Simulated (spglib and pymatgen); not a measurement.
An unreduced description of a crystal follows.

```
Ga2Sn2S5
1.0
  -11.95490     0.43846     3.84922
   -1.93512     0.09301    -6.02068
  -12.36840   -10.51694     3.81288
Ga S Sn
8 20 8
Direct
  0.61879   0.49722   0.64113
  0.11879   0.69662   0.64113
  0.75619   0.19662   0.14113
  0.37179   0.49052   0.97483
  0.83579   0.99052   0.47483
  0.25619   0.99722   0.14113
  0.33579   0.20332   0.47483
  0.87179   0.70332   0.97483
  0.68939   0.85532   0.16133
  0.36709   0.85972   0.49903
  0.18939   0.33852   0.16133
  0.14519   0.35532   0.66133
  0.08129   0.82402   0.32563
  0.42469   0.32402   0.82563
  0.50409   0.48932   0.58083
  0.49149   0.98932   0.08083
  0.92469   0.86982   0.82563
  0.24199   0.20272   0.39803
  0.29209   0.83412   0.99903
  0.64519   0.83852   0.66133
  0.00409   0.70452   0.58083
  0.79209   0.35972   0.99903
  0.86709   0.33412   0.49903
  0.99149   0.20452   0.08083
  0.11919   0.70272   0.89803
  0.61919   0.49112   0.89803
  0.58129   0.36982   0.32563
  0.74199   0.99112   0.39803
  0.77639   0.39462   0.34233
  0.19619   0.29922   0.84233
  0.48339   0.39892   0.11493
  0.44399   0.89892   0.61493
  0.69619   0.89462   0.84233
  0.94399   0.29492   0.61493
  0.27639   0.79922   0.34233
  0.98339   0.79492   0.11493
```

**Question.** Determine the space group and list the independent atoms.

**Answer.** Orthorhombic, point group mm2, Pearson symbol oP36; the primitive cell holds 36 atoms. Sites, in one of the equivalent choices of origin:

Space group Pna2₁ (No. 33); a = 12.5670 Å, b = 6.3247 Å, c = 10.9633 Å, α = β = γ = 90.00°

```tsv
atom	site	symmetry	x	y	z
Ga	4a	1	0.2320	0.3564	0.6151
Ga	4a	1	0.3187	0.3497	0.2814
Sn	4a	1	0.0401	0.9523	0.4826
Sn	4a	1	0.0197	0.5520	0.2552
S	4a	1	0.1717	0.0229	0.9659
S	4a	1	0.2721	0.0084	0.3016
S	4a	1	0.0614	0.3558	0.5383
S	4a	1	0.4937	0.3576	0.2211
S	4a	1	0.2125	0.5128	0.1393
```

Coordinates from mp-14280 of the Materials Project (computed, not measured). Worked out with spglib and pymatgen to 0.01 Å.
